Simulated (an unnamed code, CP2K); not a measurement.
An unnamed-code input for a self-consistent single point of Hf2Al3Au (P1, 6 atoms in the cell) (DFT, LDA (PW92), plane waves, PAW files made with PBE):

Input for the unnamed code:
```yaml
# Hf2Al3Au
crystal:
  lattice:
    - [2.647120, 1.528315, 4.243900]
    - [-2.647120, 1.528315, 4.243900]
    - [0.000000, -3.056631, 4.243900]
  atoms:
    - { symbol: Hf, position: [0.368735, 0.388822, 0.367805] }
    - { symbol: Hf, position: [0.619724, 0.617766, 0.634316] }
    - { symbol: Al, position: [0.466403, 0.015339, 0.007429] }
    - { symbol: Al, position: [0.012116, 0.490867, 0.001921] }
    - { symbol: Al, position: [0.020442, -0.026338, 0.517960] }
    - { symbol: Au, position: [0.012580, 0.013544, -0.029431] }
basis:
  ecutwfc: 420.0
kpoints:
  mp_grid:
    grid: [4, 4, 4]
hamiltonian:
  xc: lda
  pseudopotentials:
    paw: { folder: ./paw }
    kind: paw
scf:
  occupations:
    method: gaussian
    width: 0.2
output:
  forces: true
  eigenvalues: true
  stress: true
```

**Question.** Write the same calculation as an input for CP2K.

**Answer.** This is the input that was run; spellings and numerical settings could be chosen otherwise.

```
&GLOBAL
  PROJECT scf
  RUN_TYPE ENERGY_FORCE
  PRINT_LEVEL MEDIUM
&END GLOBAL
&FORCE_EVAL
  METHOD Quickstep
  STRESS_TENSOR ANALYTICAL
  &DFT
    BASIS_SET_FILE_NAME BASIS_MOLOPT
    POTENTIAL_FILE_NAME GTH_POTENTIALS
    &QS
      METHOD GPW
      EPS_DEFAULT 1E-10
    &END QS
    &MGRID
      CUTOFF 500
      REL_CUTOFF 40
      NGRIDS 5
    &END MGRID
    &SCF
      SCF_GUESS ATOMIC
      EPS_SCF 1E-6
      MAX_SCF 100
      ADDED_MOS 8
      &DIAGONALIZATION
        ALGORITHM STANDARD
      &END DIAGONALIZATION
      &MIXING
        METHOD BROYDEN_MIXING
        ALPHA 0.2
        NBUFFER 12
        BETA 1
      &END MIXING
      &SMEAR ON
        METHOD GAUSSIAN
        SIGMA [eV] 0.2
      &END SMEAR
    &END SCF
    &KPOINTS
      SCHEME MONKHORST-PACK 4 4 4
      GAMMA_CENTERED T
    &END KPOINTS
    &XC
      &XC_FUNCTIONAL PADE
      &END XC_FUNCTIONAL
    &END XC
    &PRINT
      &MO
        EIGENVALUES T
        OCCUPATION_NUMBERS T
        NDIGITS 8
        FILENAME mo
        &EACH
          QS_SCF 0
        &END EACH
        ADD_LAST NUMERIC
      &END MO
      &MULLIKEN ON
      &END MULLIKEN
    &END PRINT
  &END DFT
  &SUBSYS
    &CELL
      ABC 5.23007400 5.23007434 5.23007389
      ALPHA_BETA_GAMMA 60.81335479 60.81335300 60.81335575
      PERIODIC XYZ
    &END CELL
    &COORD
      Hf       3.85827185     2.32589192     1.58661955
      Hf       6.43460997     3.77016178     2.73628191
      Al       2.49739149     0.08115792     0.03204686
      Al       1.32021253     2.24419461     0.00828672
      Al       1.36078427     0.65499932     2.23435099
      Au       0.02527489     0.01779145    -0.12695804
    &END COORD
    &KIND Hf
      BASIS_SET DZVP-MOLOPT-SR-GTH-q12
      POTENTIAL GTH-PADE-q12
    &END KIND
    &KIND Al
      BASIS_SET DZVP-MOLOPT-SR-GTH-q3
      POTENTIAL GTH-PADE-q3
    &END KIND
    &KIND Au
      BASIS_SET DZVP-MOLOPT-SR-GTH-q11
      POTENTIAL GTH-PADE-q11
    &END KIND
  &END SUBSYS
  &PRINT
    &FORCES ON
    &END FORCES
    &STRESS_TENSOR ON
    &END STRESS_TENSOR
  &END PRINT
&END FORCE_EVAL
```

Basis settings and potentials, where a program has them, do not carry over. This input uses DFT LDA (Pade form), GPW, DZVP-MOLOPT-SR-GTH basis, GTH-PADE potentials (GTH_POTENTIALS). LDA parametrisations can differ slightly between programs.

The starting cell comes from a database of computed structures (which also holds hypothetical and non-ambient phases and stackings), without a prior relaxation at this level. Its atoms were displaced at random from the sites of space group no. 166.
